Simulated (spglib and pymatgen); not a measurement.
**Y3Ga2: a form to analyse**

An unreduced description of a crystal follows.

```
Y3Ga2
1.0
   -4.38884    17.24776   -15.54116
   16.14489     1.89358    -2.45782
  -11.26114     9.51693   -11.65537
Ga Y
16 24
Cartesian
 -4.07860  14.46841 -13.30441
  1.66220  15.14173 -14.17836
  5.62000  20.09668 -19.79612
 -6.72065  18.89585 -19.30758
  4.23008  14.07983 -14.01034
 -3.49322  21.93941 -23.25470
 13.21301   6.93369  -7.55268
  5.14056   5.98690  -6.32377
 -2.38913  10.52262 -11.86234
  1.40911  10.96810 -12.44057
  0.27229   9.12488  -8.39258
  1.70015   3.23750  -3.54903
  8.58097   8.73629  -9.09851
 -1.87563  16.79907 -16.58938
  1.35179  19.84264 -20.53649
  9.97088  14.75315 -14.88429
 -1.18316   6.72453  -7.16970
 -4.52725  26.00567 -26.91426
 -6.66795  14.36866 -15.04451
 -0.45022  18.45943 -18.57962
  2.52613   7.15958  -7.73438
  7.23084  13.67960 -14.15873
-10.02853  15.53551 -16.13296
  3.57873  15.57046 -16.60441
 -0.84160  12.73281 -12.92982
  2.96691   9.95786 -10.13788
 -5.83962  10.11792 -11.33706
  1.29909  24.36982 -24.79956
  7.75499   4.81422  -4.91316
 13.21242   2.70771  -3.40757
 11.46428   5.24927  -5.47784
 -4.15951  18.02438 -18.01494
-12.59970  25.05888 -25.68535
 -1.20935  20.71411 -21.82914
 -2.93130   9.26608  -9.23997
  4.85960  11.37280 -12.96586
  4.65967  23.20297 -23.71111
  7.31421   2.01593  -2.50966
 -8.94759  23.16802 -23.23966
 -4.91864  20.27906 -21.26445
```

### Question
Determine the space group and list the independent atoms.

### Answer
Tetragonal, point group 4/mmm, Pearson symbol tI80; the primitive cell holds 40 atoms. Sites, in one of the equivalent choices of origin:

Space group I4/mcm (No. 140); a = b = 11.625 Å, c = 14.768 Å, α = β = γ = 90.00°

| atom | site | symmetry | x | y | z |
|---|---|---|---|---|---|
| Y | 8g | 2.mm | 0.0000 | 0.5000 | 0.1465 |
| Y | 8h | m.2m | 0.3314 | 0.1686 | 0.0000 |
| Y | 32m | 1 | 0.0678 | 0.2025 | 0.1361 |
| Ga | 4a | 422 | 0.0000 | 0.0000 | 0.2500 |
| Ga | 4c | 4/m.. | 0.0000 | 0.0000 | 0.0000 |
| Ga | 8h | m.2m | 0.1176 | 0.3824 | 0.0000 |
| Ga | 16l | ..m | 0.3222 | 0.1778 | 0.2008 |

Coordinates from mp-1204352 of the Materials Project (computed, not measured). (spglib and pymatgen; tolerance 0.01 Å.)
